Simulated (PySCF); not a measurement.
Gas-phase reaction: 3 N2H2 + 4 SiH3 = 4 HSiNH2 + 2 NH3

Method: PySCF energies plus ideal-gas RRHO corrections (1 bar). † marks an energy on the PBE0/def2-TZVP geometry and frequencies; other levels use their own. 6-31G* has spherical d functions here. Open shells (unrestricted): SiH3 (multiplicity 2); the rest are closed-shell singlets. B3LYP is the form with VWN-RPA correlation. HSiNH2: computed as isolated molecules; such fragments, hydroxides, amides, oligomers or adducts are transient or little studied in the gas. The harmonic model lacks anharmonicity and excited electronic states, which grow with temperature; levels with a mode under 35 cm⁻¹ are left out. Internal rotation in HSiNH2 is treated as a harmonic vibration of one conformer, which makes the entropy rough.

```tsv
level	ΔE electronic, kJ	ΔH°(298 K), kJ	ΔS°(298 K), J/K	ΔG°(2500 K), kJ
B3LYP/6-31G*	-969	-890	-156	-509
BLYP/def2-TZVP†	-1028	-949	-156	-571
PBE/def2-SVP	-981	-903	-155	-524
r2SCAN/def2-TZVP†	-1016	-937	-156	-558
ωB97M-V/def2-TZVP†	-1135	-1056	-156	-678
```
ΔH° is lowest at ωB97M-V/def2-TZVP† and highest at B3LYP/6-31G*. No reference value is set beside these.
